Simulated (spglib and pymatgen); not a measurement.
```yaml
crystal:
  lattice:
    - [9.50288, -1.82957, 0.00000]
    - [9.50288, 1.82957, 0.00000]
    - [-2.25359, 0.00000, 8.84627]
  atoms:
    - { symbol: K, position: [0.50000, 0.50000, 0.50000] }
    - { symbol: Ti, position: [0.00000, 0.00000, 0.00000] }
    - { symbol: Ti, position: [0.65251, 0.65251, 0.99043] }
    - { symbol: Ti, position: [0.34749, 0.34749, 0.00957] }
    - { symbol: Ti, position: [0.70929, 0.70929, 0.35093] }
    - { symbol: Ti, position: [0.29071, 0.29071, 0.64907] }
    - { symbol: Se, position: [0.57362, 0.57362, 0.17180] }
    - { symbol: Se, position: [0.42638, 0.42638, 0.82820] }
    - { symbol: Se, position: [0.08598, 0.08598, 0.81651] }
    - { symbol: Se, position: [0.91402, 0.91402, 0.18349] }
    - { symbol: Se, position: [0.16179, 0.16179, 0.49702] }
    - { symbol: Se, position: [0.83821, 0.83821, 0.50298] }
    - { symbol: Se, position: [0.23942, 0.23942, 0.15812] }
    - { symbol: Se, position: [0.76058, 0.76058, 0.84188] }
```

Task: Compute the reciprocal basis b1, b2, b3 (a_i·b_j = 2π δ_ij).

Result: rows in 1/Å:
```
 0.3306  -1.7171   0.0842
 0.3306   1.7171   0.0842
 0.0000   0.0000   0.7103
```

Zone volume 0.8064 Å⁻³.

Task: Reduce the Γ-centred 10×10×4 Monkhorst–Pack mesh by symmetry and time reversal: how many points are left?

Result: 117 of 400.

The structure is the DFT-relaxed one (GGA, GGA+U or r2SCAN) of Materials Project entry mp-976257. (spglib and pymatgen; tolerance 0.01 Å.)
